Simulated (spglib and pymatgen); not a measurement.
This cell was written in a non-standard basis with a shifted origin.

```
CELL_PARAMETERS angstrom
      0.00000    -5.07150     7.40881
      0.00000     0.00000    22.22643
     -4.39204     2.53575     7.40881
ATOMIC_POSITIONS crystal
  Ca 0.73174 0.10711 0.82929
  Ca 0.73174 0.60711 0.82929
  Mo 0.73174 0.25135 0.82929
  Mo 0.73174 0.75135 0.82929
  O  0.52724 0.88101 0.45909
  O  0.92884 0.80201 0.62249
  O  0.13564 0.09521 0.03609
  O  0.51514 0.05491 0.95429
  O  0.94834 0.33831 0.17089
  O  0.93624 0.17651 0.66359
  O  0.60674 0.17991 0.48769
  O  0.85674 0.55491 0.61269
  O  0.56684 0.39941 0.03669
  O  0.10194 0.51081 0.99499
  O  0.10404 0.23451 0.99419
  O  0.32784 0.99911 0.63219
  O  0.35944 0.10681 0.62189
  O  0.52494 0.30201 0.02639
  O  0.89664 0.73451 0.20159
  O  0.39014 0.67991 0.70429
  O  0.52434 0.60681 0.45699
  O  0.56604 0.67651 0.03379
  O  0.89744 0.01081 0.19949
  O  0.93854 0.59521 0.23319
  O  0.93914 0.89941 0.66439
  O  0.07334 0.83831 0.04589
  O  0.53464 0.49911 0.42539
  O  0.36154 0.38101 0.62479
  P  0.45134 0.34831 0.13339
  P  0.14724 0.15241 0.52519
  P  0.01214 0.56791 0.41379
  P  0.31624 0.06791 0.10969
  P  0.03584 0.84831 0.54889
  P  0.42764 0.65241 0.24479
  Ti 0.73174 0.95798 0.82929
  Ti 0.73174 0.45798 0.82929
```

Question: Find the space group, the conventional cell and the occupied Wyckoff positions.

Answer: Trigonal, point group 3m, Pearson symbol hR36; the primitive cell holds 36 atoms. Sites, in one of the equivalent choices of origin:

Space group R3c, hexagonal axes (No. 161); a = b = 8.784 Å, c = 22.226 Å, α = β = 90.00°, γ = 120.00°

```csv
atom,site,symmetry,x,y,z
Ca,6a,3.,0.0000,0.0000,0.4992
Ti,6a,3.,0.0000,0.0000,0.1483
Mo,6a,3.,0.0000,0.0000,0.3550
P,18b,1,0.3705,0.0450,0.0834
O,18b,1,0.2036,0.2003,0.3075
O,18b,1,0.1861,0.0305,0.0819
O,18b,1,0.0129,0.1916,0.4169
O,18b,1,0.1791,0.1932,0.1927
```

Coordinates from mp-1044354 of the Materials Project (computed, not measured). Analysis: spglib and pymatgen, 0.01 Å.
